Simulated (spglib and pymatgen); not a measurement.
## RbMoAsO6 structure problem

Space group Fddd, origin choice 1 (No. 70); a = 11.314 Å, b = 13.167 Å, c = 16.615 Å, α = β = γ = 90.00°

```csv
atom,site,symmetry,x,y,z
Rb,16e,2..,0.2021,0.0000,0.0000
Mo,16f,.2.,0.0000,0.2788,0.0000
As,16g,..2,0.0000,0.0000,0.3706
O,32h,1,0.0506,0.1948,0.0723
O,32h,1,0.0965,0.0642,0.6969
O,32h,1,0.0742,0.4087,0.0760
```

Which reflections appear in the electron diffraction pattern down [110]?

one of each Friedel pair, out to 0.46 1/Å (kinematic intensities, thin crystal, no double diffraction; above 0.5 % of the strongest):

```json
[
 {"hkl": "1 -1 1", "g (1/Å)": "0.131", "d (Å)": "7.624", "I (%)": "8.3"},
 {"hkl": "1 -1 -1", "g (1/Å)": "0.131", "d (Å)": "7.624", "I (%)": "8.3"},
 {"hkl": "1 -1 3", "g (1/Å)": "0.215", "d (Å)": "4.653", "I (%)": "6.3"},
 {"hkl": "1 -1 -3", "g (1/Å)": "0.215", "d (Å)": "4.653", "I (%)": "6.3"},
 {"hkl": "2 -2 0", "g (1/Å)": "0.233", "d (Å)": "4.291", "I (%)": "26"},
 {"hkl": "004", "g (1/Å)": "0.241", "d (Å)": "4.154", "I (%)": "25"},
 {"hkl": "1 -1 5", "g (1/Å)": "0.323", "d (Å)": "3.099", "I (%)": "2.8"},
 {"hkl": "1 -1 -5", "g (1/Å)": "0.323", "d (Å)": "3.099", "I (%)": "2.8"},
 {"hkl": "2 -2 4", "g (1/Å)": "0.335", "d (Å)": "2.984", "I (%)": "100"},
 {"hkl": "2 -2 -4", "g (1/Å)": "0.335", "d (Å)": "2.984", "I (%)": "100"},
 {"hkl": "3 -3 1", "g (1/Å)": "0.355", "d (Å)": "2.819", "I (%)": "12"},
 {"hkl": "3 -3 -1", "g (1/Å)": "0.355", "d (Å)": "2.819", "I (%)": "12"},
 {"hkl": "2 -2 6", "g (1/Å)": "0.430", "d (Å)": "2.327", "I (%)": "1.2"},
 {"hkl": "2 -2 -6", "g (1/Å)": "0.430", "d (Å)": "2.327", "I (%)": "1.2"},
 {"hkl": "3 -3 5", "g (1/Å)": "0.461", "d (Å)": "2.168", "I (%)": "3.1"},
 {"hkl": "3 -3 -5", "g (1/Å)": "0.461", "d (Å)": "2.168", "I (%)": "3.1"}
]
```

Coordinates from mp-16991 of the Materials Project (computed, not measured). Analysis: spglib and pymatgen, 0.01 Å.
